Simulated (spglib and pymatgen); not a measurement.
GdCu structure problem

GdCu: cubic, a = 3.4851 Å, b = 3.4851 Å, c = 3.4851 Å, α = 90.00°, β = 90.00°, γ = 90.00°.

### Question
Compute d for (3 -1 3) and (1 1 -1) and their interplanar angle.

### Answer
d(3 -1 3) = 0.800 Å, d(1 1 -1) = 2.012 Å, angle between normals 97.6°; both lie in the zone [-1 3 2].

### Question
Compute d for (132) and (-2 2 1) and their interplanar angle.

### Answer
d(132) = 0.931 Å, d(-2 2 1) = 1.162 Å, angle between normals 57.7°; both lie in the zone [-1 -5 8].

### Question
Give the spacings of the planes (-1 2 0) and (302) and the angle between them.

### Answer
d(-1 2 0) = 1.559 Å, d(302) = 0.967 Å, angle between normals 111.8°; both lie in the zone [2 1 -3].

The structure is the DFT-relaxed one (GGA, GGA+U or r2SCAN) of Materials Project entry mp-614455. By spglib and pymatgen, symprec 0.01 Å.
